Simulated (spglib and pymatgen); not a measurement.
This cell was written in a non-standard basis with a shifted origin.

```xyz
10
Lattice="4.1294 0.0000 0.0000 0.0000 0.0000 -9.5754 0.0000 4.1294 -9.5754" Properties=species:S:1:pos:R:3 pbc="T T T"
Eu     1.9689     2.4495   -10.0055
Eu     4.0336     0.3848    -5.2178
Ni     4.0336     0.3848    -8.5663
Ni     1.9689     2.4495   -13.3540
Si     1.9689     0.3848    -2.7735
Si     4.0336     0.3848    -1.2829
Si     4.0336     2.4495   -12.3490
Si     1.9689     2.4495    -6.0706
Si     1.9689     0.3848    -7.5612
Si     4.0336     2.4495    -7.5612
```

Q: Determine the space group and list the independent atoms.

A: Tetragonal, point group 4mm, Pearson symbol tI10; the primitive cell holds 5 atoms. Sites, in one of the equivalent choices of origin:

Space group I4mm (No. 107); a = b = 4.129 Å, c = 9.575 Å, α = β = γ = 90.00°

| atom | site | symmetry | x | y | z |
|---|---|---|---|---|---|
| Eu | 2a | 4mm | 0.0000 | 0.0000 | 0.9857 |
| Si | 4b | 2mm. | 0.0000 | 0.5000 | 0.2409 |
| Si | 2a | 4mm | 0.0000 | 0.0000 | 0.3966 |
| Ni | 2a | 4mm | 0.0000 | 0.0000 | 0.6360 |

Coordinates from mp-1225162 of the Materials Project (computed, not measured). (spglib and pymatgen; tolerance 0.01 Å.)
